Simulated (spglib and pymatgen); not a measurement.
Space group P2₁/c (No. 14); a = 6.8472 Å, b = 6.9145 Å, c = 6.7373 Å, α = 90.00°, β = 108.84°, γ = 90.00°

```json
[
 {"atom": "Y", "site": "4e", "symmetry": "1", "x": "0.1911", "y": "0.8300", "z": "0.0626"},
 {"atom": "Si", "site": "4e", "symmetry": "1", "x": "0.0907", "y": "0.0456", "z": "0.3692"},
 {"atom": "Si", "site": "4e", "symmetry": "1", "x": "0.4943", "y": "0.1312", "z": "0.1271"},
 {"atom": "Mo", "site": "4e", "symmetry": "1", "x": "0.2503", "y": "0.3379", "z": "0.2485"},
 {"atom": "Mo", "site": "2d", "symmetry": "-1", "x": "0.5000", "y": "0.0000", "z": "0.5000"}
]
```

Q: Decompose the zone-centre vibrations into irreducible representations and say which are IR or Raman active.

A: Point group 2/m, 18 atoms in the primitive cell, 54 modes. Γ = 12Ag + 12Bg + 15Au + 15Bu. Acoustic: Au + 2Bu. IR active: 14Au + 13Bu. Raman active: 12Ag + 12Bg. Silent: none. (Labels as in phonopy's character tables, standard setting.)

Coordinates from mp-2932 of the Materials Project (computed, not measured). (spglib and pymatgen; tolerance 0.01 Å.)
